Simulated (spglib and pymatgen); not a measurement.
```cif
data_La4Rh2Si6
_chemical_formula_sum 'La4 Si6 Rh2'
_space_group_name_H-M_alt 'P6/mmm'
_space_group_IT_number 191
_space_group_name_Hall '-P 6 2'
_cell_length_a 8.28799
_cell_length_b 8.28799
_cell_length_c 4.36842
_cell_angle_alpha 90.000
_cell_angle_beta 90.000
_cell_angle_gamma 120.000
loop_
_atom_site_label
_atom_site_type_symbol
_atom_site_symmetry_multiplicity
_atom_site_Wyckoff_symbol
_atom_site_fract_x
_atom_site_fract_y
_atom_site_fract_z
_atom_site_occupancy
La1 La 1 b 0.00000 0.00000 0.50000 1
La2 La 3 g 0.50000 0.50000 0.50000 1
Si1 Si 6 l 0.16655 0.33309 0.00000 1
Rh1 Rh 2 c 0.33333 0.66667 0.00000 1
```

Question: List the strongest reflections for neutron radiation (λ = 1.5401 Å).

Answer: Simulated powder pattern, neutron, λ = 1.5401 Å (kinematic, ideal powder, no thermal factors, coherent scattering alone; the 30 strongest lines at most, above 1 %, up to 2θ = 90°):

```
2θ (°)  d (Å)  I/Imax (%)         hkl
------  -----  ----------  ----------
24.78   3.589         6.7  (2 0 -2 0)
32.25   2.773         100  (2 0 -2 1)
41.29   2.184          20      (0002)
43.63   2.072          53  (2 2 -4 0)
48.75   1.866         3.9  (2 0 -2 2)
50.83   1.794         1.8  (4 0 -4 0)
55.28   1.660          39  (4 0 -4 1)
61.63   1.503          61  (2 2 -4 2)
67.47   1.387         2.4  (4 0 -4 2)
69.18   1.356         2.3  (4 2 -6 0)
69.60   1.349          28  (2 0 -2 3)
72.95   1.295          52  (4 2 -6 1)
80.14   1.196          22  (6 0 -6 0)
83.87   1.152         3.6  (4 2 -6 2)
85.85   1.131          22  (4 0 -4 3)
89.68   1.092         6.5      (0004)
```

Coordinates from mp-1211323 of the Materials Project (computed, not measured). By spglib and pymatgen, symprec 0.01 Å.
